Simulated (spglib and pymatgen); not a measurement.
Sn2Ru in I4/mcm

Space group I4/mcm (No. 140); a = b = 6.387 Å, c = 5.774 Å, α = β = γ = 90.00°

| atom | site | symmetry | x | y | z |
|---|---|---|---|---|---|
| Sn | 8h | m.2m | 0.3373 | 0.1627 | 0.0000 |
| Ru | 4a | 422 | 0.0000 | 0.0000 | 0.2500 |

**Question.** List all atoms of the conventional cell.

**Answer.** 12 atoms, in fractional coordinates:

```tsv
atom	x	y	z
Sn	0.1627	0.3373	0.5000
Sn	0.1627	0.6627	0.0000
Sn	0.3373	0.1627	0.0000
Sn	0.3373	0.8373	0.5000
Sn	0.6627	0.1627	0.5000
Sn	0.6627	0.8373	0.0000
Sn	0.8373	0.3373	0.0000
Sn	0.8373	0.6627	0.5000
Ru	0.0000	0.0000	0.2500
Ru	0.0000	0.0000	0.7500
Ru	0.5000	0.5000	0.2500
Ru	0.5000	0.5000	0.7500
```

Coordinates from mp-510219 of the Materials Project (computed, not measured). Analysis: spglib and pymatgen, 0.01 Å.
